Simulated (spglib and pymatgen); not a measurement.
Space group P2₁/c (No. 14); a = 5.0948 Å, b = 7.0189 Å, c = 6.7002 Å, α = γ = 90.00°, β = 112.90°

| atom | site | symmetry | x | y | z |
|---|---|---|---|---|---|
| Li | 4e | 1 | 0.2498 | 0.4828 | 0.4982 |
| Li | 4e | 1 | 0.2516 | 0.0123 | 0.3764 |
| Li | 4e | 1 | 0.2569 | 0.7088 | 0.1872 |
| B | 4e | 1 | 0.2148 | 0.3200 | 0.1762 |
| N | 4e | 1 | 0.4351 | 0.4388 | 0.2188 |
| N | 4e | 1 | 0.0071 | 0.7037 | 0.3661 |

**Question.** Which lines does a powder of this crystal give with Co Kα radiation (λ = 1.79026 Å)?

**Answer.** Simulated powder pattern, Co Kα, λ = 1.79026 Å (kinematic, ideal powder, no thermal factors, no anomalous dispersion; the 30 strongest lines at most, above 1 %, up to 2θ = 90°):

| 2θ (°) | I/Imax (%) | hkl |
|---|---|---|
| 26.53 | 17 | (110) |
| 32.32 | 42 | (-1 0 2) |
| 33.72 | 46 | (002) |
| 34.12 | 13 | (021) |
| 35.65 | 56 | (-1 1 2) |
| 35.94 | 27 | (111) |
| 36.94 | 65 | (012) |
| 37.05 | 50 | (-1 2 1) |
| 37.14 | 100 | (120) |
| 43.90 | 9.4 | (-2 1 1) |
| 44.60 | 13 | (121) |
| 47.13 | 13 | (-2 1 2) |
| 50.18 | 8.9 | (112) |
| 50.62 | 7.9 | (130) |
| 53.92 | 19 | (013) |
| 54.35 | 22 | (-2 2 2) |
| 56.21 | 20 | (-2 1 3) |
| 56.68 | 15 | (131) |
| 57.13 | 21 | (122) |
| 61.34 | 6.1 | (040) |
| 64.06 | 10 | (041) |
| 64.76 | 23 | (-1 0 4) |
| 67.23 | 8.2 | (113) |
| 67.66 | 7.5 | (132) |
| 72.23 | 8.8 | (-3 2 2) |
| 73.26 | 8.2 | (231) |
| 75.51 | 6.7 | (-2 2 4) |
| 76.55 | 9.8 | (-2 4 1) |
| 80.95 | 5.8 | (-1 4 3) |
| 81.98 | 9.3 | (-3 3 1) |

Coordinates from mp-5001 of the Materials Project (computed, not measured). Worked out with spglib and pymatgen to 0.01 Å.
